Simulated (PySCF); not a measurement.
Isomers of C3H4O. Isolated molecules, 0 K electronic values unless said otherwise. One relaxed conformer stands for each flexible species; it need not be the lowest. Strings in code marks are SMILES.

The S1–T1 gap (TDA) from two functionals at the same geometries (M06-2X/def2-TZVP), both in PySCF: PBE-D3(BJ)/def2-TZVP and B3LYP-D3(BJ)/def2-TZVP. B3LYP has the VWN-RPA correlation part, as in Gaussian. Excitations are Tamm–Dancoff values on a coarser integration grid. The basis has no diffuse functions, so Rydberg states are missing or too high.

```tsv
species	PBE-D3(BJ)/def2-TZVP (eV)
`[C@@H]12O[C@@H]1C2`	1.09
`C=C1CO1`	1.67
`O=C1CC1`	0.61
`C1=C(C1)O` (H–O–C–C torsion 180°)	0.80
```

What does B3LYP-D3(BJ)/def2-TZVP give for each?


- `[C@@H]12O[C@@H]1C2`: 1.21
- `C=C1CO1`: 2.09
- `O=C1CC1`: 0.59
- `C1=C(C1)O` (H–O–C–C torsion 180°): 1.15
Over these rows, drawn at random from the members with no instability flagged (it was tested for open shells, ions and some series alone), PBE minus B3LYP-D3(BJ): mean -0.22 eV, from -0.42 eV to +0.02 eV.
